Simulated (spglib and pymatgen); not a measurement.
```
CELL_PARAMETERS angstrom
      2.41376    -5.75365     0.00000
      2.41376     5.75365     0.00000
      0.00000     0.00000     4.38321
ATOMIC_POSITIONS crystal
  Ca 0.13331 0.86669 0.75000
  Ca 0.86669 0.13331 0.25000
  Sn 0.41565 0.58435 0.75000
  Sn 0.58435 0.41565 0.25000
```

Question: Compute the reciprocal basis b1, b2, b3 (a_i·b_j = 2π δ_ij).

Answer: rows in 1/Å:
```
 1.3015  -0.5460   0.0000
 1.3015   0.5460   0.0000
 0.0000   0.0000   1.4335
```

Zone volume 2.037 Å⁻³.

Question: How many irreducible k-points remain of a Γ-centred 6×6×6 mesh, with time reversal?

Answer: 52 of 216.

The structure is the DFT-relaxed one (GGA, GGA+U or r2SCAN) of Materials Project entry mp-2450. Worked out with spglib and pymatgen to 0.01 Å.
